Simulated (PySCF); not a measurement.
Gas-phase reaction: 2 C2H5 + 2 CH3CO (acetyl) ⇌ 2 C2H4O (ethylene oxide) + C4H8 (cyclic)

Computed with PySCF and rigid-rotor harmonic-oscillator thermochemistry at 1 bar. The comparison is the NASA 1993 polynomial table, which mixes measured and estimated data. † marks an energy on the PBE0/def2-TZVP geometry and frequencies; other levels use their own. Open shells (unrestricted): C2H5 (multiplicity 2), CH3CO (acetyl) (multiplicity 2); the rest are closed-shell singlets. The table's entry may be an old estimate for C2H5, CH3CO (acetyl), C2H4O (ethylene oxide), C4H8 (cyclic) (not checked at source).

HF/def2-TZVP† gives ΔH°(298 K) = -50.1 kJ.

Question: What does PBE0/def2-TZVP give, and where does the table lie?

Answer: PBE0/def2-TZVP: -286.3 kJ. Table: -269.0 kJ.
